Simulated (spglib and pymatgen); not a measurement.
```cif
data_EuZn
_chemical_formula_sum 'Eu1 Zn1'
_space_group_name_H-M_alt 'Pm-3m'
_space_group_IT_number 221
_space_group_name_Hall '-P 4 2 3'
_cell_length_a 3.74120
_cell_length_b 3.74120
_cell_length_c 3.74120
_cell_angle_alpha 90.000
_cell_angle_beta 90.000
_cell_angle_gamma 90.000
loop_
_atom_site_label
_atom_site_type_symbol
_atom_site_symmetry_multiplicity
_atom_site_Wyckoff_symbol
_atom_site_fract_x
_atom_site_fract_y
_atom_site_fract_z
_atom_site_occupancy
Eu1 Eu 1 a 0.00000 0.00000 0.00000 1
Zn1 Zn 1 b 0.50000 0.50000 0.50000 1
```

Problem. How many optical modes are there at Γ, of which symmetry, and which show in IR and Raman spectra?

Solution. Point group m-3m, 2 atoms in the primitive cell, 6 modes. Γ = 2T1u. Acoustic: T1u. IR active: T1u. Raman active: none. Silent: none. (Labels as in phonopy's character tables, standard setting.)

Problem. Which tensor components does the point group allow?

Solution. 
```
Item                                                                                    Value
------------------------  -------------------------------------------------------------------
Point group                                                                              m-3m
Centre of inversion                                                                       yes
Chiral (Sohncke) group                                                                     no
Spontaneous polarisation                                                            forbidden
Dielectric tensor                                       1 independent; non-zero ε11, ε22, ε33
Piezoelectric tensor                                                                 all zero
Elastic tensor            3 independent; non-zero C11, C12, C13, C22, C23, C33, C44, C55, C66
```

(Cartesian frame: a along x, b in the xy plane; Voigt indices.)

The structure is the DFT-relaxed one (GGA, GGA+U or r2SCAN) of Materials Project entry mp-1261. Analysis: spglib and pymatgen, 0.01 Å.
